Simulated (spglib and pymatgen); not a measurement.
Ba2NdNbO6 structure problem

An unreduced description of a crystal follows.

```cif
data_Ba2NbNdO6
_chemical_formula_sum 'Ba2 Nb1 Nd1 O6'
_space_group_name_H-M_alt 'P 1'
_space_group_IT_number 1
_cell_length_a 6.16532
_cell_length_b 6.16532
_cell_length_c 10.67865
_cell_angle_alpha 54.736
_cell_angle_beta 150.000
_cell_angle_gamma 120.000
loop_
_space_group_symop_operation_xyz
  'x, y, z'
loop_
_atom_site_label
_atom_site_type_symbol
_atom_site_fract_x
_atom_site_fract_y
_atom_site_fract_z
_atom_site_occupancy
Ba1 Ba 0.61754 0.06958 0.41050 1
Ba2 Ba 0.61754 0.56958 0.91050 1
Nb1 Nb 0.61754 0.31958 0.66050 1
Nd1 Nd 0.61754 0.81958 0.16050 1
O1 O 0.61754 0.08735 0.89273 1
O2 O 0.15308 0.55181 0.42827 1
O3 O 0.08200 0.08735 0.89273 1
O4 O 0.15308 0.08735 0.42827 1
O5 O 0.08200 0.55181 0.89273 1
O6 O 0.61754 0.55181 0.42827 1
```

Q: Determine the space group and list the independent atoms.

A: Cubic, point group m-3m, Pearson symbol cF40; the primitive cell holds 10 atoms. Sites, in one of the equivalent choices of origin:

Space group Fm-3m (No. 225); a = 8.7191 Å, b = 8.7191 Å, c = 8.7191 Å, α = 90.00°, β = 90.00°, γ = 90.00°

```json
[
 {"atom": "Ba", "site": "8c", "symmetry": "-43m", "x": "0.2500", "y": "0.2500", "z": "0.2500"},
 {"atom": "Nd", "site": "4b", "symmetry": "m-3m", "x": "0.5000", "y": "0.5000", "z": "0.5000"},
 {"atom": "Nb", "site": "4a", "symmetry": "m-3m", "x": "0.0000", "y": "0.0000", "z": "0.0000"},
 {"atom": "O", "site": "24e", "symmetry": "4m.m", "x": "0.0000", "y": "0.0000", "z": "0.2322"}
]
```

Structure: Materials Project mp-12637, relaxed with DFT. Worked out with spglib and pymatgen to 0.01 Å.
